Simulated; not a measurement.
Unnamed-code run on the (001) slab of As (cut from a parent of space group no. 166; 6 atoms in the cell): self-consistent single point.

Computed with PBE (plane waves, PAW; the unnamed code).

```
As
1.0
    3.77880     0.00000     0.00000
   -1.88940     3.27254     0.00000
    0.00000     0.00000    22.34792
As
6
Direct
  0.00000   0.00000   0.37048
  0.66667   0.33333   0.31323
  0.66667   0.33333   0.52862
  0.33333   0.66667   0.47137
  0.33333   0.66667   0.68677
  0.00000   0.00000   0.62952
```

Reference input (self-consistent single point, DFT, PBE, plane waves, default PAW files): basis.ecutwfc = 420 eV; kpoints.mp_grid.grid = 9 9 1; hamiltonian.xc = pbe; hamiltonian.pseudopotentials = {kind: paw} (the program's default PAW files); scf.occupations.method = fermi_dirac; scf.occupations.width = 0.1 eV. This run's input differs from it in these lines:

Input for the unnamed code:
```diff
@@ -13,3 +13,3 @@
 basis:
-  ecutwfc: 420.0
+  ecutwfc: 210.0
 kpoints:
```

Output, abridged:

```
SCF iter   1: F=—  HF=-29120.877392 eV  |F-HF|=—  |Δ(HF+E_count)|=         —  Δρ=8.52e-3  dr2=1.26e-1  ethr=1.77e-3  ⟨swp⟩=6.7  Hψ=2320  notcnv=0
all-band conjugate gradients solve this SCF's bands
preconditioner: auto → LDOS
SCF iter   2: F=—  HF=-29117.977224 eV  |F-HF|=—  |Δ(HF+E_count)|=    2.90e0  Δρ=1.48e-2  dr2=6.91e-1  ethr=1.40e-4  ⟨swp⟩=3.0  Hψ=2040  notcnv=0  defer=6
   [... lines left out ...]
SCF iter   6: F=—  HF=-29116.894693 eV  |F-HF|=—  |Δ(HF+E_count)|=   8.98e-4  Δρ=1.27e-4  dr2=3.73e-4  ethr=8.32e-6  ⟨swp⟩=1.9  Hψ=679  notcnv=0  defer=6
SCF iter   7: F=—  HF=-29116.894652 eV  |F-HF|=—  |Δ(HF+E_count)|=   4.08e-5  Δρ=1.43e-5  dr2=3.75e-6  ethr=4.14e-7  ⟨swp⟩=2.0  Hψ=788  notcnv=0  defer=6
SCF iter   8: F=—  HF=-29116.895005 eV  |F-HF|=—  |Δ(HF+E_count)|=   3.53e-4  Δρ=3.99e-6  dr2=1.84e-7  ethr=4.17e-9  ⟨swp⟩=2.3  Hψ=972  notcnv=0  defer=6
SCF iter   9: F=-29116.895005 eV  HF=-29116.895005 eV  |F-HF|=6.51e-10  |Δ(HF+E_count)|=   2.33e-8  Δρ=6.63e-7  dr2=2.73e-9  ethr=1.11e-10  ⟨swp⟩=7.8  Hψ=2306  notcnv=0
SCF 1 converged in 9 iterations: F = -29116.895005 eV  dr2 = 2.73e-9
Free energy (F): -29116.895005 eV
Internal energy: -29116.867073 eV  (E = F + TS)
E sigma→0 (E₀):  -29116.881039 eV
Entropy (-TS):   -0.027932 eV (-4.655 meV/atom)
Fermi energy:    2.512343 eV
--- Forces (eV/Å), atoms counted from 1 ---
  atom   1  As     0.00000000    -0.00000000     0.38902264
  atom   2  As     0.00000000     0.00000000    -0.50723849
  atom   3  As     0.00000000    -0.00000000     0.24101459
  atom   4  As    -0.00000000     0.00000000    -0.24101459
  atom   5  As     0.00000000    -0.00000000     0.50723849
  atom   6  As     0.00000000     0.00000000    -0.38902264
--- Stress (GPa, compression-positive) ---
        0.053162       0.000000       0.000000
        0.000000       0.053162      -0.000000
        0.000000      -0.000000       1.383014
  P = ⅓ Tr σ = 0.4964 GPa (4.964 kbar)
  The stress holds the Pulay correction. Without it, at fixed plane waves, as pw.x and ABINIT print it: P = -57.3390 GPa
```

The run converged in 9 iterations. Against the reference run the free energy goes up by 3.30 eV/atom and the largest force goes from 0.362 to 0.507 eV/Å.

The starting cell has typed, rounded lattice constants, without a prior relaxation at this level. The slab is cut from that crystal, and its faces are unrelaxed. Its lattice was rescaled by up to half a per cent. Spin polarisation is off, though cut faces can carry moments; the slab shows no gap. The cutoff lies below the one recommended for these files.
